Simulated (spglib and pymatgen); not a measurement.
Total pair distribution g(r) of the ideal crystal, all pairs weighted alike, broadened by a Gaussian of σ = 0.08 Å:

```
r (Å) | g(r)
      2.1 |  0.00
      2.2 |  0.04
      2.3 | ###### 0.75
      2.4 | ########################## 3.20
      2.5 | ####################### 2.88
      2.6 | #### 0.55
      2.7 | ## 0.23
      2.8 | ############# 1.58
      2.9 | ##################### 2.59
      3.0 | ####### 0.91
      3.1 | ### 0.37
      3.2 | ######## 1.01
      3.3 | ###### 0.69
      3.4 | # 0.11
      3.5 | ## 0.29
      3.6 | ################# 2.11
      3.7 | ############################## 3.71
      3.8 | ##################### 2.61
      3.9 | ######### 1.15
      4.0 | ## 0.21
      4.1 |  0.02
      4.2 |  0.06
      4.3 | ##### 0.61
      4.4 | ############ 1.48
      4.5 | ####### 0.89
      4.6 | ###### 0.75
      4.7 | ######## 0.99
      4.8 | #### 0.53
      4.9 | #### 0.48
      5.0 | ## 0.19
      5.1 |  0.06
      5.2 | #### 0.46
      5.3 | ########### 1.35
      5.4 | ########## 1.20
      5.5 | ####### 0.88
      5.6 | ########## 1.22
      5.7 | #################### 2.51
      5.8 | ################## 2.17
      5.9 | ########### 1.39
      6.0 | ########## 1.21
```

Task: To which candidate does the pair distribution belong?
A) Ce2SeN2, P-3m1 (No. 164), a = b = 3.9286 Å, c = 6.9825 Å, α = β = 90.00°, γ = 120.00°
B) LaCeN2, R-3m, hexagonal axes (No. 166), a = b = 3.6536 Å, c = 17.9811 Å, α = β = 90.00°, γ = 120.00°
C) BaCeN2, P6₃/mmc (No. 194), a = b = 3.6804 Å, c = 12.6776 Å, α = β = 90.00°, γ = 120.00°
D) Ce2CrN3, Immm (No. 71), a = 3.4618 Å, b = 3.8148 Å, c = 12.4965 Å, α = β = γ = 90.00°

Result: C, BaCeN2, P6₃/mmc (No. 194), a = b = 3.6804 Å, c = 12.6776 Å, α = β = 90.00°, γ = 120.00°

Other candidates: Ce2CrN3, DFT-relaxed, Materials Project mp-9277; Ce2SeN2, DFT-relaxed, Materials Project mp-1069558; LaCeN2, DFT-relaxed, Materials Project mp-1222918.

The structure is the DFT-relaxed one (GGA, GGA+U or r2SCAN) of Materials Project entry mp-4887. (spglib and pymatgen; tolerance 0.01 Å.)
